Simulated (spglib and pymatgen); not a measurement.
## Ho2Ni12P7: one structure

Here is the system:

```xyz
21
Lattice="8.9597 0.0000 0.0000 -4.4798 7.7593 0.0000 0.0000 0.0000 3.6612" Properties=species:S:1:pos:R:3 pbc="T T T"
Ho     0.0000     0.0000     0.0000
Ho     4.4798     2.5864     1.8306
Ni     7.4760     1.8327     1.8306
Ni     2.3291     0.3686     1.8306
Ni     3.6345     5.5580     1.8306
Ni    -0.1322     3.0440     0.0000
Ni    -1.7776     6.3518     0.0000
Ni     1.9098     6.1229     0.0000
Ni     0.1245     6.8360     1.8306
Ni     1.3780     4.2335     1.8306
Ni    -1.5025     4.4492     1.8306
Ni     5.8708     0.7767     0.0000
Ni     2.2171     2.2867     0.0000
Ni     5.3516     4.6959     0.0000
P      0.0000     5.1729     0.0000
P     -3.1336     6.0236     1.8306
P      2.3035     7.4614     1.8306
P      0.8301     2.0337     1.8306
P      3.6560     0.5765     0.0000
P      3.1511     4.3049     0.0000
P      6.6324     2.8779     0.0000
```

Determine the space group and list the independent atoms.

Hexagonal, point group -6, Pearson symbol hP21; the primitive cell holds 21 atoms. Sites, in one of the equivalent choices of origin:

Space group P-6 (No. 174); a = 8.960 Å, b = 8.960 Å, c = 3.661 Å, α = 90.00°, β = 90.00°, γ = 120.00°

| atom | site | symmetry | x | y | z |
|---|---|---|---|---|---|
| Ho | 1a | -6.. | 0.0000 | 0.0000 | 0.0000 |
| Ho | 1f | -6.. | 0.6667 | 0.3333 | 0.5000 |
| Ni | 3k | m.. | 0.2837 | 0.0475 | 0.5000 |
| Ni | 3j | m.. | 0.1814 | 0.3923 | 0.0000 |
| Ni | 3k | m.. | 0.1190 | 0.5734 | 0.5000 |
| Ni | 3j | m.. | 0.3948 | 0.2947 | 0.0000 |
| P | 1c | -6.. | 0.3333 | 0.6667 | 0.0000 |
| P | 3k | m.. | 0.2237 | 0.2621 | 0.5000 |
| P | 3j | m.. | 0.4452 | 0.0743 | 0.0000 |

Coordinates from mp-28412 of the Materials Project (computed, not measured). (spglib and pymatgen; tolerance 0.01 Å.)
